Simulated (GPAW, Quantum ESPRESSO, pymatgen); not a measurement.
# How much do settings and programs move the PBE cell of SnSe2?

The experiment: a structure determination of SnSe2 (doi:10.1016/0925-8388(92)90566-r, 1992; from the Crystallography Open Database) gives coordinates of symmetry P-3m1 and, in the standard setting, a = 3.8110 Å, c = 6.1360 Å; the temperature isn't stated. Of 3 other database entries left by a screen for date, conditions and known doubts (one for each paper, copies merged, outliers from papers on other subjects dropped), 3 agree within 0.3 % on the edges; their volumes differ by -0.3 to +0.1 %. An edge of 3.811 Å at 300 K is reported in arxiv:1803.05430. The calculations give a static lattice, without the thermal and zero-point expansion that the measured cell holds, so a cell somewhat smaller than measured can be the better one. The base settings aren't converged: a higher cutoff moves the PBE volume by -2.9 %. Before PBE is judged against this, how far do numerical settings and the program move its result?

Calculated with Quantum ESPRESSO 7.5; plane-wave DFT, scalar-relativistic, without spin-orbit coupling; levels PBE, program as each step says.

**1. The structure**

The structure is trigonal, space group P-3m1 (No. 164). The conventional cell has a = 3.811 Å, b = 3.811 Å, c = 6.136 Å, α = 90.00°, β = 90.00°, γ = 120.00°. Nearest to Sn lie 6 Se at 2.68 Å. Nearest to Se lie 3 Sn at 2.68 Å. Farther neighbours and most contacts between anions are not listed.

Structure file:

```cif
data_structure
_symmetry_space_group_name_H-M 'P 1'
_symmetry_Int_Tables_number 1
_cell_length_a 3.8110
_cell_length_b 3.8110
_cell_length_c 6.1360
_cell_angle_alpha 90.000
_cell_angle_beta 90.000
_cell_angle_gamma 120.000
_cell_volume 77.18
loop_
_atom_site_label
_atom_site_type_symbol
_atom_site_fract_x
_atom_site_fract_y
_atom_site_fract_z
_atom_site_occupancy
Sn1 Sn 0.00000 0.00000 0.00000 1
Se2 Se 0.33333 0.66667 0.24900 1
Se3 Se 0.66667 0.33333 0.75100 1
```

**2. PBE, the base run (Quantum ESPRESSO, GBRV 1.5 ultrasoft)**

PBE is the base level; it sets the cell against which the other runs are read. The cutoff is 544 eV.

File pw.in:

```
&control
  calculation = 'vc-relax'
  pseudo_dir = './'
  outdir = './tmp'
  disk_io = 'none'
  tstress = .true.
  tprnfor = .true.
  forc_conv_thr = 3.89e-04
  etot_conv_thr = 1.0e-4
  nstep = 60
/
&system
  ibrav = 0
  nat = 3
  ntyp = 2
  ecutwfc = 40
  ecutrho = 240
  occupations = 'smearing'
  smearing = 'fd'
  degauss = 0.00367
/
&electrons
  conv_thr = 1.5e-08
  mixing_beta = 0.4
  electron_maxstep = 120
/
&ions
/
&cell
  press_conv_thr = 0.15
/
ATOMIC_SPECIES
  Sn 118.710 sn_pbe_v1.4.uspp.F.UPF
  Se 78.971 se_pbe_v1.uspp.F.UPF
CELL_PARAMETERS angstrom
  3.81100000 0.00000000 0.00000000
  -1.90550000 3.30042281 0.00000000
  0.00000000 0.00000000 6.13600000
ATOMIC_POSITIONS crystal
  Sn 0.00000000 0.00000000 0.00000000
  Se 0.33333333 0.66666667 0.24900000
  Se 0.66666667 0.33333333 0.75100000
K_POINTS automatic
  8 8 5 0 0 0
```

Launch:

```bash
$ OMP_NUM_THREADS=1 mpirun -n 4 pw.x -nk 4 -in pw.in > pw.x.log
```

The log of the run:

```text
Program PWSCF v.7.5 starts

     This program is part of the open-source Quantum ESPRESSO suite
     for quantum simulation of materials; please cite
         "P. Giannozzi et al., J. Phys.:Condens. Matter 21 395502 (2009);
         "P. Giannozzi et al., J. Phys.:Condens. Matter 29 465901 (2017);
         "P. Giannozzi et al., J. Chem. Phys. 152 154105 (2020);
          URL
     in publications or presentations arising from this work. More details at

     Parallel version (MPI & OpenMP), running on       4 processor cores
     Number of MPI processes:                 4
     Threads/MPI process:                     1

     MPI processes distributed on     1 nodes
     2583 MiB available memory on the printing compute node when the environment starts

     Current dimensions of program PWSCF are:
     Max number of different atomic species (ntypx) = 10
     Max number of k-points (npk) =  40000
     Max angular momentum in pseudopotentials (lmaxx) =  4
     Message from routine setup:
     using ibrav=0 with symmetry is DISCOURAGED, use correct ibrav instead

     K-points division:     npool     =       4
     Subspace diagonalization in iterative solution of the eigenvalue problem:
     a serial algorithm will be used

     G-vector sticks info
     --------------------
     sticks:   dense  smooth     PW     G-vecs:    dense   smooth      PW
     Sum         847     583    163                32631    17837    2875

     Using Slab Decomposition

     bravais-lattice index     =            0
     lattice parameter (alat)  =       7.2017  a.u.
     unit-cell volume          =     520.8234 (a.u.)^3
     number of atoms/cell      =            3
     number of atomic types    =            2
     number of electrons       =        26.00
     number of Kohn-Sham states=           17
     kinetic-energy cutoff     =      40.0000  Ry
     charge density cutoff     =     240.0000  Ry
     scf convergence threshold =      1.5E-08
     mixing beta               =       0.4000
     number of iterations used =            8  plain     mixing
     energy convergence thresh.=      1.0E-04
     force convergence thresh. =      3.9E-04
     press convergence thresh. =      1.5E-01
     Exchange-correlation= SLA  PW   PBE  PBE
                           (   1   4   3   4   0   0   0)
     nstep                     =           60

     celldm(1)=   7.201746  celldm(2)=   0.000000  celldm(3)=   0.000000
     celldm(4)=   0.000000  celldm(5)=   0.000000  celldm(6)=   0.000000

     crystal axes: (cart. coord. in units of alat)
               a(1) = (   1.000000   0.000000   0.000000 )
               a(2) = (  -0.500000   0.866025   0.000000 )
               a(3) = (   0.000000   0.000000   1.610076 )

     reciprocal axes: (cart. coord. in units 2 pi/alat)
               b(1) = (  1.000000  0.577350 -0.000000 )
               b(2) = (  0.000000  1.154701  0.000000 )
               b(3) = (  0.000000 -0.000000  0.621089 )

     PseudoPot. # 1 for Sn read from file:
     ./sn_pbe_v1.4.uspp.F.UPF
     Pseudo is Ultrasoft + core correction, Zval = 14.0
     Generated by new atomic code, or converted to UPF format
     Using radial grid of  891 points,  6 beta functions with:
                l(1) =   0
                l(2) =   0
                l(3) =   1
                l(4) =   1
                l(5) =   2
                l(6) =   2
     Q(r) pseudized with  8 coefficients,  rinner =    1.350   1.350   1.350
                                                       1.350   1.350

     PseudoPot. # 2 for Se read from file:
     ./se_pbe_v1.uspp.F.UPF
     Pseudo is Ultrasoft + core correction, Zval =  6.0
     Generated by new atomic code, or converted to UPF format
     Using radial grid of  877 points,  6 beta functions with:
                l(1) =   0
                l(2) =   0
                l(3) =   1
                l(4) =   1
[...]
Q(r) pseudized with  8 coefficients,  rinner =    1.300   1.300   1.300
                                                       1.300   1.300

     atomic species   valence    mass     pseudopotential
     Sn               14.00   118.71000     Sn( 1.00)
     Se                6.00    78.97100     Se( 1.00)

     12 Sym. Ops., with inversion, found

   Cartesian axes

     site n.     atom                  positions (alat units)
         1        Sn     tau(   1) = (   0.0000000   0.0000000   0.0000000  )
         2        Se     tau(   2) = (  -0.0000000   0.5773503   0.4009089  )
         3        Se     tau(   3) = (   0.5000000   0.2886751   1.2091671  )

     number of k points=    40  Fermi-Dirac smearing, width (Ry)=  0.0037
     [... k-point list left out ...]

     Dense  grid:    32631 G-vectors     FFT dimensions: (  36,  36,  60)

     Smooth grid:    17837 G-vectors     FFT dimensions: (  30,  30,  48)

     Estimated max dynamical RAM per process >      58.15 MB

     Estimated total dynamical RAM >     208.71 MB

     Initial potential from superposition of free atoms

     starting charge      24.9998, renormalised to      26.0000
     Starting wfcs are   17 randomized atomic wfcs

     total cpu time spent up to now is        1.0 secs

     per-process dynamical memory:    50.5 Mb

     Self-consistent Calculation

[...]
press convergence thresh. =      1.5E-01
     Exchange-correlation= SLA  PW   PBE  PBE
                           (   1   4   3   4   0   0   0)

     celldm(1)=   7.201746  celldm(2)=   0.000000  celldm(3)=   0.000000
     celldm(4)=   0.000000  celldm(5)=   0.000000  celldm(6)=   0.000000

     crystal axes: (cart. coord. in units of alat)
               a(1) = (   1.017347   0.000000  -0.000000 )
               a(2) = (  -0.508674   0.881049   0.000000 )
               a(3) = (  -0.000000  -0.000000   1.712525 )

     reciprocal axes: (cart. coord. in units 2 pi/alat)
               b(1) = (  0.982948  0.567505  0.000000 )
               b(2) = ( -0.000000  1.135011  0.000000 )
               b(3) = (  0.000000  0.000000  0.583933 )

     PseudoPot. # 1 for Sn read from file:
     ./sn_pbe_v1.4.uspp.F.UPF
     Pseudo is Ultrasoft + core correction, Zval = 14.0
     Generated by new atomic code, or converted to UPF format
     Using radial grid of  891 points,  6 beta functions with:
[...]
Q(r) pseudized with  8 coefficients,  rinner =    1.350   1.350   1.350
                                                       1.350   1.350

     PseudoPot. # 2 for Se read from file:
     ./se_pbe_v1.uspp.F.UPF
     Pseudo is Ultrasoft + core correction, Zval =  6.0
     Generated by new atomic code, or converted to UPF format
     Using radial grid of  877 points,  6 beta functions with:
[...]
l(2) =   0
                l(3) =   1
                l(4) =   1
                l(5) =   2
                l(6) =   2
     Q(r) pseudized with  8 coefficients,  rinner =    1.300   1.300   1.300
                                                       1.300   1.300

     atomic species   valence    mass     pseudopotential
     Sn               14.00   118.71000     Sn( 1.00)
     Se                6.00    78.97100     Se( 1.00)

     12 Sym. Ops., with inversion, found

   Cartesian axes

     site n.     atom                  positions (alat units)
         1        Sn     tau(   1) = (  -0.0000000  -0.0000000   0.0000000  )
         2        Se     tau(   2) = (  -0.0000000   0.5873658   0.4176989  )
         3        Se     tau(   3) = (   0.5086737   0.2936829   1.2948258  )

     number of k points=    40  Fermi-Dirac smearing, width (Ry)=  0.0037
     [... k-point list left out ...]

     Dense  grid:    35953 G-vectors     FFT dimensions: (  40,  40,  64)

     Smooth grid:    19591 G-vectors     FFT dimensions: (  30,  30,  50)

     Estimated max dynamical RAM per process >      65.21 MB

     Estimated total dynamical RAM >     234.49 MB

     Initial potential from superposition of free atoms

     starting charge      24.9998, renormalised to      26.0000
     Starting wfcs are   17 randomized atomic wfcs

[...]
per-process dynamical memory:    59.3 Mb

     Self-consistent Calculation

[...]
c_bands:  1 eigenvalues not converged
     c_bands:  1 eigenvalues not converged
     c_bands:  1 eigenvalues not converged
     c_bands:  1 eigenvalues not converged
[...]
total energy              =    -246.51746307 Ry
[...]
iteration #  8     ecut=    40.00 Ry     beta= 0.40
     Davidson diagonalization with overlap
     ethr =  1.12E-09,  avg # of iterations =  6.5

     total cpu time spent up to now is       98.4 secs

     total energy              =    -246.51746342 Ry
     estimated scf accuracy    <       0.00000004 Ry

     iteration #  9     ecut=    40.00 Ry     beta= 0.40
     Davidson diagonalization with overlap
     ethr =  1.41E-10,  avg # of iterations =  5.5

     total cpu time spent up to now is       99.5 secs

     total energy              =    -246.51746345 Ry
     estimated scf accuracy    <       0.00000001 Ry

     iteration # 10     ecut=    40.00 Ry     beta= 0.40
     Davidson diagonalization with overlap
     ethr =  4.16E-11,  avg # of iterations =  2.9

     total cpu time spent up to now is      100.3 secs

     total energy              =    -246.51746346 Ry
     estimated scf accuracy    <          1.6E-10 Ry

     iteration # 11     ecut=    40.00 Ry     beta= 0.40
     Davidson diagonalization with overlap
     ethr =  6.13E-13,  avg # of iterations = 10.8

     total cpu time spent up to now is      102.5 secs

     total energy              =    -246.51746346 Ry
     estimated scf accuracy    <          1.7E-10 Ry

     iteration # 12     ecut=    40.00 Ry     beta= 0.40
     Davidson diagonalization with overlap
     ethr =  6.13E-13,  avg # of iterations =  2.2

     total cpu time spent up to now is      103.2 secs

     End of self-consistent calculation
     [... eigenvalues left out ...]
     the Fermi energy is     5.7641 ev

!    total energy              =    -246.51746346 Ry
     estimated scf accuracy    <          5.7E-12 Ry
     smearing contrib. (-TS)   =      -0.00000517 Ry
     internal energy E=F+TS    =    -246.51745828 Ry

     The total energy is F=E-TS. E is the sum of the following terms:
     one-electron contribution =    -104.13434562 Ry
     hartree contribution      =      66.05203618 Ry
     xc contribution           =    -102.41295341 Ry
     ewald contribution        =    -106.02219544 Ry

     convergence has been achieved in  12 iterations

     Forces acting on atoms (cartesian axes, Ry/au):

     atom    1 type  1   force =     0.00000000    0.00000000    0.00000000
     atom    2 type  2   force =    -0.00000000   -0.00000000   -0.00007941
     atom    3 type  2   force =     0.00000000    0.00000000    0.00007941

     Total force =     0.000112     Total SCF correction =     0.000004

     Computing stress (Cartesian axis) and pressure

          total   stress  (Ry/bohr**3)                   (kbar)     P=        1.54
   0.00000446  -0.00000000   0.00000000            0.66       -0.00        0.00
  -0.00000000   0.00000446   0.00000000           -0.00        0.66        0.00
  -0.00000000  -0.00000000   0.00002239           -0.00       -0.00        3.29

     Message from routine punch:
     Nothing written, as per user request (disk_io='none')

     [... timings left out ...]
=------------------------------------------------------------------------------=
   JOB DONE.
=------------------------------------------------------------------------------=
```

Wall time 1.7 min (4 MPI ranks of Arm Neoverse V1, shared host); peak memory 0.44 GiB; 7 min of CPU time.

The steps of the relaxation:

| step | energy less that of the first step (eV) | largest force (eV/Å) | volume (Å³) |
| --- | --- | --- | --- |
| 1 | 0.0000 | 0.7982 | 77.18 |
| 2 | -0.0765 | 0.3432 | 79.40 |
| 3 | -0.1033 | 0.0394 | 81.62 |
| 4 | -0.1041 | 0.0817 | 82.02 |
| 5 | -0.1048 | 0.0970 | 82.35 |
| 6 | -0.1059 | 0.0997 | 82.78 |
| 7 | -0.1074 | 0.0871 | 83.37 |
| 8 | -0.1092 | 0.0512 | 84.13 |
| 9 | -0.1106 | 0.0078 | 84.90 |
| 10 | -0.1113 | 0.0324 | 85.05 |
| 11 | -0.1122 | 0.0522 | 85.00 |
| 12 | -0.1126 | 0.0357 | 84.86 |
| 13 | -0.1127 | 0.0111 | 84.86 |
| 14 | -0.1127 | 0.0010 | 84.91 |
| 15 | -0.1127 | 0.0006 | 84.96 |
| 16 | -0.1177 | 0.0020 | 84.96 |

| conventional cell, symmetrised | before | after | change |
| --- | --- | --- | --- |
| a (Å) | 3.811 | 3.877 | +1.7 % |
| b (Å) | 3.811 | 3.877 | +1.7 % |
| c (Å) | 6.136 | 6.526 | +6.4 % |
| volume (Å³/atom) | 25.73 | 28.32 | +10.1 % |

The atoms that moved most (Å, as changes of fractional coordinates times the final cell):

| atom | dx | dy | dz | length |
| --- | --- | --- | --- | --- |
| Se2 | 0.000 | 0.000 | -0.033 | 0.033 |
| Se3 | 0.000 | 0.000 | 0.033 | 0.033 |

Final coordinates:

```cif
data_structure
_symmetry_space_group_name_H-M 'P 1'
_symmetry_Int_Tables_number 1
_cell_length_a 3.8771
_cell_length_b 3.8771
_cell_length_c 6.5264
_cell_angle_alpha 90.000
_cell_angle_beta 90.000
_cell_angle_gamma 120.000
_cell_volume 84.96
loop_
_atom_site_label
_atom_site_type_symbol
_atom_site_fract_x
_atom_site_fract_y
_atom_site_fract_z
_atom_site_occupancy
Sn1 Sn 0.00000 0.00000 0.00000 1
Se2 Se 0.33333 0.66667 0.24391 1
Se3 Se 0.66667 0.33333 0.75609 1
```

Quantum ESPRESSO ends a cell relaxation with one calculation on a basis chosen anew, whose energy isn't comparable with those of the walk. The program keeps the symmetry of the start, so no distortion to lower symmetry was tested.

Conventional cell: a = 3.8771 Å (+1.73 %), c = 6.5264 Å (+6.36 %); volume 28.321 Å³ an atom.

The last calculation, on a fresh basis, leaves +0.15 GPa. That residue limits the comparison, and a cutoff test may show a larger error.

PBE: volume error +10.1 %.

**3. PBE, k-mesh 4×4×2**

This run takes the base input with another k-mesh, to see whether the cell has converged in Brillouin-zone sampling.

pw.in: that of step 2 with these lines changed.

```diff
@@ -43,2 +43,2 @@
 K_POINTS automatic
-  8 8 5 0 0 0
+  4 4 2 0 0 0
```

The log of the run:

```text
[banner, memory and clock lines left out]
Program PWSCF v.7.5 starts

          URL

     Message from routine setup:
     using ibrav=0 with symmetry is DISCOURAGED, use correct ibrav instead

     G-vector sticks info

     bravais-lattice index     =            0
     lattice parameter (alat)  =       7.2017  a.u.
     unit-cell volume          =     520.8234 (a.u.)^3
     number of atoms/cell      =            3
[...]
SCF correction compared to forces is large: reduce conv_thr to get better values

     Computing stress (Cartesian axis) and pressure

          total   stress  (Ry/bohr**3)                   (kbar)     P=        1.03
[...]
0.00000000   0.00000511   0.00000000            0.00        0.75        0.00
   0.00000000   0.00000000   0.00001070            0.00        0.00        1.57

     Message from routine punch:
     Nothing written, as per user request (disk_io='none')

     [... timings left out ...]
[key lines of the parts left out:]
!    total energy              =    -246.51077641 Ry
the Fermi energy is     5.8163 ev
convergence has been achieved in  12 iterations
```

Run time: 39 s. Hardware: 4 MPI ranks; peak memory 0.42 GiB.

Conventional cell: a = 3.9088 Å (+2.57 %), c = 6.3950 Å (+4.22 %); volume 28.206 Å³ an atom.

The last calculation, on a fresh basis, leaves +0.10 GPa. That residue limits the comparison, and a cutoff test may show a larger error.

PBE, k-mesh 4×4×2: volume error +9.6 %, against +10.1 % for PBE; the edges move by 2.01 % at most.

**4. PBE, cutoff 735 eV**

This run takes the base input with another plane-wave cutoff, for wavefunctions and density alike. Stress converges more slowly with the basis than energy does, so cells feel a low cutoff first.

pw.in: that of step 3 with these lines changed.

```diff
@@ -15,4 +15,4 @@
   ntyp = 2
-  ecutwfc = 40
-  ecutrho = 240
+  ecutwfc = 54
+  ecutrho = 324
   occupations = 'smearing'
@@ -43,2 +43,2 @@
 K_POINTS automatic
-  4 4 2 0 0 0
+  8 8 5 0 0 0
```

The log of the run:

```text
[banner, memory and clock lines left out]
Program PWSCF v.7.5 starts

          URL

     Message from routine setup:
     using ibrav=0 with symmetry is DISCOURAGED, use correct ibrav instead

     G-vector sticks info

     bravais-lattice index     =            0
     lattice parameter (alat)  =       7.2017  a.u.
     unit-cell volume          =     520.8234 (a.u.)^3
     number of atoms/cell      =            3
[...]
SCF correction compared to forces is large: reduce conv_thr to get better values

     Computing stress (Cartesian axis) and pressure

          total   stress  (Ry/bohr**3)                   (kbar)     P=        1.80
[...]
-0.00000000   0.00001053  -0.00000000           -0.00        1.55       -0.00
   0.00000000   0.00000000   0.00001574            0.00        0.00        2.32

     Message from routine punch:
     Nothing written, as per user request (disk_io='none')

     [... timings left out ...]
[key lines of the parts left out:]
!    total energy              =    -246.52621025 Ry
the Fermi energy is     6.1283 ev
convergence has been achieved in  10 iterations
```

It took 2.6 min on 4 MPI ranks; peak memory 0.51 GiB; 10 min of CPU time.

Conventional cell: a = 3.8649 Å (+1.41 %), c = 6.3768 Å (+3.92 %); volume 27.497 Å³ an atom.

The last calculation, on a fresh basis, leaves +0.18 GPa. That residue limits the comparison, and a cutoff test may show a larger error.

PBE, cutoff 735 eV: volume error +6.9 %, against +10.1 % for PBE; the edges move by 2.29 % at most.

(Continued in part 2 of 2.)

[Logs are printed without paths, hosts, clocks, repeated set-up lines and the standing remarks that a program may print on its own settings, such as how far it seeks lower states.]

[Hosts, paths, dates, database ids (printed as entryN), source tags and the programs' standing remarks are cut or masked in the printed files.]

[Quantum ESPRESSO's closing line is left out.]
